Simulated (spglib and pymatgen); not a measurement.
Simulated powder pattern, Co Kα, λ = 1.79026 Å (kinematic, ideal powder, no thermal factors, no anomalous dispersion; the 14 strongest lines at most, above 1 %, up to 2θ = 90°):

| 2θ (°) | I/Imax (%) |
|---|---|
| 21.51 | 21 |
| 23.94 | 61 |
| 30.49 | 100 |
| 30.84 | 29 |
| 31.84 | 24 |
| 36.76 | 31 |
| 38.75 | 21 |
| 39.22 | 38 |
| 43.83 | 29 |
| 44.00 | 30 |
| 44.92 | 38 |
| 48.24 | 41 |
| 55.89 | 36 |
| 58.22 | 20 |

Question: To which candidate does the pattern belong?
A) ErScS3, Pna2₁ (No. 33), a = 6.9709 Å, b = 6.3534 Å, c = 9.5395 Å, α = β = γ = 90.00°
B) CeScS3, Pnma (No. 62), a = 7.1896 Å, b = 9.5940 Å, c = 6.5267 Å, α = β = γ = 90.00°
C) CeBS3, Pna2₁ (No. 33), a = 7.6956 Å, b = 6.0099 Å, c = 8.9756 Å, α = β = γ = 90.00°
D) TbScS3, Pnma (No. 62), a = 7.0216 Å, b = 9.5279 Å, c = 6.3895 Å, α = β = γ = 90.00°

Answer: B, CeScS3, Pnma (No. 62), a = 7.1896 Å, b = 9.5940 Å, c = 6.5267 Å, α = β = γ = 90.00°

Other candidates: TbScS3, DFT-relaxed, Materials Project mp-1188262; ErScS3, DFT-relaxed, Materials Project mp-1190244; CeBS3, DFT-relaxed, Materials Project mp-1189296.

Structure: Materials Project mp-20953, relaxed with DFT. By spglib and pymatgen, symprec 0.01 Å.
